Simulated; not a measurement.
A set of cells, compared by their Bader charge of Si.

Cell A: a periodic stack of composition Al36Si39N52, 2.98 g/cm³, lattice held at the given values, so it may be under stress; metallic (partly filled levels) with PBE; spin state with PBE: run without spin, k-point mesh 3×3×1.
```xyz
127
Lattice="8.5679 0.0000 0.0000 4.2839 7.4200 0.0000 0.0000 0.0000 24.4956" Properties=species:S:1:pos:R:3 pbc="T T T"
Al     0.8310    -0.2798     0.1906
Al     6.4194     2.1673     2.5235
Al     3.4503     3.9804     4.8026
Al     9.0653     5.5314     7.3009
Al     3.8158     4.9509     0.0747
Al     4.8665    -0.2564     2.2241
Al     1.9974     1.2934     4.7795
Al     7.6373     3.1114     6.8978
Al     2.5617     1.6861     0.5274
Al     7.8109     4.6675     2.3495
Al     4.8365     6.3485     4.8027
Al     6.2655     0.5891     6.9885
Al     7.0368     1.1969    -0.0130
Al     3.5471     2.2893     2.7594
Al     9.1482     3.8353     4.6684
Al     6.2075     5.6937     7.0639
Al     9.9983     5.9331    -0.0589
Al     2.1565    -0.2708     2.5194
Al     7.7824     1.3097     4.7271
Al     4.9222     3.0944     6.8752
Al     8.9783     3.4678    -0.0462
Al     4.9858     4.7111     2.4771
Al    10.5596     6.2769     4.7343
Al     3.4775     0.7600     7.0793
Al     4.1609     0.3145    -0.9690
Al     9.1854     2.1882     2.3980
Al     6.3239     3.8978     4.7160
Al     3.4122     5.6170     7.4122
Al     6.6242     4.9900    -0.0276
Al     7.7102    -0.3231     2.3072
Al     4.9620     1.2840     4.7309
Al     1.9520     3.0442     6.8973
Al     4.9295     2.6839     0.4959
Al    10.6151     4.6819     2.3734
Al     7.7812     6.2965     4.8960
Al     0.4272     0.7457     7.2285
Si    11.0472     6.2822    15.5470
Si     9.3542     1.9192    19.1817
Si     5.1217     0.5390    16.9423
Si     8.2841     4.0819    17.6537
Si     7.3563     7.2071    12.0786
Si     6.5848     6.6259    18.2030
Si     3.0673     1.9683    18.4457
Si    12.8337     7.2259    17.0049
Si     2.0704     1.6020    15.3678
Si     2.1716     1.3212     9.7381
Si     2.1968     4.3975     9.8132
Si     6.5501     0.2957    21.5304
Si     0.7891     0.6003    12.6471
Si    11.1351     6.0242    12.6453
Si    11.3464     3.7875    22.6447
Si    10.7361     5.0114    18.1493
Si     5.2617     3.9833    17.0288
Si     9.9045     4.9398    21.0610
Si     6.8276     0.8226    11.6263
Si     8.9214     6.9019    19.3280
Si     2.9896     1.1306    20.7867
Si     9.4410     1.2797    22.7479
Si     7.2554     3.2458    21.9309
Si     4.1379     4.0791    20.2699
Si     7.8378     6.2015     9.3207
Si     6.1541     6.0164    14.9301
Si     8.2398     5.1468    14.9867
Si     0.0852    -0.4065    20.4288
Si     4.9611     1.7222    13.4824
Si     4.8220     6.6266    10.1543
Si     5.2567     4.1459     9.0794
Si     4.1053     2.7242    11.3192
Si     8.8395     4.7236    11.6033
Si     8.1263     2.7630    13.4450
Si     8.1114     2.2866    10.0543
Si     6.8880     5.7370    21.3562
Si     6.9606     2.2429    15.6670
Si     6.2492     2.0836    19.1511
Si     3.9795     3.9110    14.2612
N     10.3891     7.5067    23.2421
N      5.1294     5.4789    20.7006
N      6.4451     4.5688    22.6964
N      6.0174     0.1106    12.9692
N     11.9340     5.6948    17.0394
N      8.8038     3.8026    10.1090
N      9.3627     6.5096    15.6853
N     11.4259     5.2859    14.1811
N      3.6470     2.1241    14.6879
N     12.3974     6.8907    11.7339
N      2.9438    -0.0338    22.1806
N      7.9695     2.2767    23.1771
N      4.0044     1.2141    12.1038
N      3.6186     2.8401    21.4174
N      6.2342     6.8213    13.3745
N      5.5451     2.8851    10.2960
N      8.2464     4.3875    21.0445
N      4.6672     3.1897    18.7660
N      7.6381     7.8894     8.9122
N      7.8419     2.6283    18.5961
N      5.7506     7.3420    16.0301
N      7.3275     0.5271    16.0193
N      6.5485     2.3792    14.0342
N      8.0224     3.6185    15.9076
N      1.0353     1.1711    20.8930
N      5.5737     2.2770    16.6526
N      6.4689     1.9854    20.9113
N      7.9918     6.0528    11.0723
N      2.1782     2.5005    16.9304
N      9.1000     5.5029    18.3376
N      6.0340     7.7815    11.1382
N      8.4942     4.4392    13.3191
N      6.4154     1.6909    10.0591
N      2.7676     2.8293    10.2207
N     10.4380     2.5550    23.4822
N     11.2288     4.8200    19.7773
N      7.8159     7.8389    17.6952
N      9.1801     0.0766    18.6150
N      4.5405     3.5941    12.7083
N      9.6697     6.6600    20.8792
N      9.4266     1.7450    14.0280
N      8.1746     1.9336    11.8989
N      6.5484     4.9814    17.6733
N      1.9435     4.5606     8.0475
N      5.1472     4.6020    15.3519
N      3.8525     5.2240     9.5607
N      1.9275     5.0616    11.4302
N      5.8947     0.4863    18.5709
N      6.1322     5.7078     9.1599
N      0.4244     0.9411     9.2441
N     10.0837     3.6723    17.3314
N      7.2270     6.6803    19.8214
```

Cell B: a periodic stack of composition Al36Si39N51, 2.97 g/cm³, lattice held at the given values, so it may be under stress; metallic (partly filled levels) with PBE; spin state with PBE: no moments, k-point mesh 3×3×1.
```
Al12N17Si13
1.0
    8.56786     0.00000     0.00000
    4.28393     7.41999     0.00000
    0.00000     0.00000    24.49563
Al Si N
36 39 51
Direct
  0.09871   0.95967   0.01259
  0.60227   0.28002   0.10389
  0.14865   0.51793   0.20492
  0.73101   0.69067   0.28452
  0.19830   0.71381   0.93430
  0.59704   0.94571   0.08836
  0.17775   0.15360   0.20403
  0.69229   0.39307   0.27201
  0.19525   0.22181   0.02610
  0.61562   0.60923   0.09968
  0.16579   0.83234   0.19351
  0.72832   0.06363   0.30676
  0.72541   0.21231   0.00432
  0.27165   0.30663   0.11744
  0.84089   0.48635   0.19067
  0.37438   0.70988   0.29132
  0.87583   0.81541   0.99642
  0.27668   0.95927   0.10427
  0.84255   0.14977   0.19418
  0.38382   0.36803   0.28632
  0.82547   0.51921   0.00330
  0.25873   0.64821   0.09605
  0.83325   0.82889   0.19762
  0.43287   0.02033   0.29363
  0.50774   0.03517   0.97547
  0.93264   0.27984   0.09715
  0.47458   0.50833   0.18925
  0.04835   0.71624   0.31233
  0.45272   0.72969   0.00603
  0.91856   0.94888   0.09839
  0.52122   0.14312   0.19689
  0.04440   0.35628   0.29367
  0.36503   0.40715   0.02035
  0.93882   0.61896   0.09943
  0.50499   0.82435   0.19654
  0.05238   0.03327   0.28960
  0.81883   0.90901   0.63279
  0.95422   0.30285   0.76483
  0.53462   0.11899   0.69709
  0.63330   0.61272   0.73233
  0.46026   0.91342   0.52324
  0.28961   0.96375   0.73652
  0.18219   0.35762   0.69206
  0.98111   0.00071   0.69782
  0.05397   0.22585   0.61936
  0.21228   0.11951   0.39528
  0.96952   0.54928   0.40498
  0.75024   0.06674   0.88376
  0.07144   0.02956   0.50797
  0.87774   0.81122   0.50480
  0.08887   0.50412   0.92141
  0.89832   0.68295   0.73310
  0.32071   0.55417   0.70093
  0.84774   0.67019   0.85724
  0.66463   0.14869   0.44455
  0.59018   0.95816   0.79621
  0.25742   0.15936   0.86115
  0.99795   0.19856   0.94016
  0.62691   0.46741   0.89814
  0.19822   0.55712   0.82193
  0.52066   0.75065   0.39960
  0.29834   0.82188   0.61571
  0.59362   0.73423   0.60645
  0.02807   0.98064   0.83987
  0.39182   0.27546   0.56580
  0.16982   0.79777   0.42906
  0.35505   0.47886   0.38154
  0.27610   0.33466   0.47570
  0.72699   0.57666   0.47903
  0.74404   0.35282   0.53452
  0.83776   0.27380   0.39806
  0.46609   0.81148   0.88079
  0.64030   0.32786   0.62925
  0.57682   0.32507   0.78885
  0.13370   0.58372   0.58740
  0.72234   0.04127   0.95408
  0.17598   0.75498   0.85481
  0.44012   0.66038   0.92763
  0.68254   0.98273   0.48421
  0.95200   0.81628   0.69423
  0.74730   0.51788   0.40623
  0.60462   0.95682   0.64322
  0.91612   0.76291   0.57831
  0.19631   0.33985   0.61702
  0.05662   0.83734   0.48991
  0.39034   0.01402   0.91409
  0.76543   0.35840   0.95267
  0.35551   0.14814   0.51891
  0.23504   0.37272   0.86554
  0.26852   0.90956   0.55110
  0.44624   0.33624   0.43803
  0.67191   0.61955   0.86152
  0.35670   0.48237   0.77273
  0.42488   0.96883   0.36871
  0.71290   0.39861   0.75983
  0.15606   0.00937   0.65981
  0.81137   0.11555   0.65172
  0.59443   0.27532   0.56584
  0.68639   0.49222   0.60487
  0.05771   0.15216   0.87029
  0.48473   0.33921   0.67648
  0.61795   0.29773   0.86006
  0.52476   0.76930   0.46846
  0.96780   0.35412   0.68588
  0.66891   0.78603   0.75179
  0.17017   0.99897   0.44163
  0.74049   0.14844   0.37693
  0.14236   0.32939   0.42361
  0.06098   0.35581   0.96329
  0.98368   0.63335   0.79781
  0.32842   0.14075   0.71636
  0.05308   0.03616   0.76260
  0.24190   0.47742   0.53006
  0.70632   0.90620   0.85610
  0.96728   0.20739   0.55700
  0.81875   0.21777   0.46900
  0.40231   0.72475   0.72026
  0.93316   0.58078   0.33148
  0.25308   0.64651   0.63147
  0.11438   0.64956   0.39437
  0.90142   0.62158   0.47318
  0.62725   0.11367   0.76324
  0.37207   0.67830   0.38446
  0.02778   0.19730   0.34966
  0.83861   0.54584   0.69233
  0.37709   0.97559   0.81162
```

Computed with an electronic-structure code (plane waves, PAW), its PAW set soft_1, cutoff 420 eV. The structures are at rest with PBE, within the held lattices. Neutral cells; Fermi-Dirac smearing of at most 0.05 eV in the solids, energies taken to zero width. Larger cells are relaxed on a coarser mesh till forces fall under 0.03 eV/Å, which some starts already meet. The structures are the rest points that the relaxations reached, not proven lowest. Values are for these cell sizes. A dispersion term ran beside these levels; it doesn't touch the electrons. Electrons of density maxima off the nuclei are shared among the atoms. Mean over the atoms, with the range where they differ; positive means electrons lost.

Problem. What does PBE give for the Bader charge of Si of each cell (e)?

Solution. 
| system | PBE |
|---|---|
| A | 2.70 (1.11 to 3.12) |
| B | 2.65 (0.97 to 3.12) |

With PBE the value of A exceeds that of B by 0.05 e.

The program is a first-principles code.
